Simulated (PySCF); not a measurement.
Gas-phase reaction: Hg + F2 ⇌ HgF2

Energies from PySCF, thermal terms from the rigid-rotor harmonic-oscillator model, ideal gas at 1 bar. † marks an energy on the PBE0/def2-TZVP geometry and frequencies; other levels use their own. MP2 and CCSD(T) freeze the core. All species are closed-shell singlets. Hg: scalar-relativistic def2 core potential, no spin-orbit coupling. MP2 isn't extrapolated to the basis-set limit; its ΔH°(298 K) is -298.0 kJ in def2-SVP and -345.5 kJ in def2-TZVPP. CCSD(T) isn't extrapolated to the basis-set limit; its ΔH°(298 K) is -299.5 kJ in def2-SVP and -339.4 kJ in def2-TZVPP. The harmonic model lacks anharmonicity and excited electronic states, which grow with temperature; levels with a mode under 35 cm⁻¹ are left out.

| level | ΔE electronic, kJ | ΔH°(298 K), kJ | ΔS°(298 K), J/K | ΔG°(600 K), kJ |
|---|---|---|---|---|
| CCSD(T)/def2-TZVPP† | -340 | -339 | -112 | -272 |
| HF/def2-TZVP† | -379 | -378 | -112 | -311 |
| MP2/def2-SVP† | -299 | -298 | -112 | -231 |
| MP2/def2-TZVPP† | -346 | -346 | -112 | -279 |
| PBE/def2-SVP | -321 | -319 | -112 | -253 |
| PBE0/def2-QZVP† | -373 | -372 | -112 | -305 |
| PBE0/def2-SVP† | -335 | -334 | -112 | -267 |
| r2SCAN/def2-TZVP† | -376 | -375 | -112 | -308 |
ΔH° is lowest at HF/def2-TZVP† and highest at MP2/def2-SVP†. No reference value is set beside these.
